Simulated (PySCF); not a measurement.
The group X on HS-X is varied. Isolated molecules, 0 K electronic values unless said otherwise. One relaxed conformer stands for each flexible species; it need not be the lowest. Strings in code marks are SMILES.

Level of theory: PBE-D3(BJ)/def2-TZVP // B3LYP-D3(BJ)/def2-TZVP (PySCF). All candidates: neutral, multiplicity 1. Delta-SCF ions had no search for a lower state. Excitations are Tamm–Dancoff values on a coarser integration grid. The basis has no diffuse functions, so Rydberg states are missing or too high.

```yaml
T1 excitation (TDA): 5.22 eV
HOMO–LUMO gap: 5.46 eV
vertical ionisation energy (Delta-SCF): 8.85 eV
```

Task: Which member has these values?
A. `OS` (H–O–S–H torsion 91°)
B. `C[Si](C)(C)S` (C–Si–S–H torsion 180°)
C. `[SiH3]OS` (Si–O–S–H torsion 88°)
D. `NS`

Result: B, `C[Si](C)(C)S` (C–Si–S–H torsion 180°). The others give `[SiH3]OS` (Si–O–S–H torsion 88°): 3.09 eV, 3.53 eV, 9.35 eV; `NS`: 4.38 eV, 4.78 eV, 9.60 eV; `OS` (H–O–S–H torsion 91°): 3.41 eV, 3.90 eV, 9.74 eV
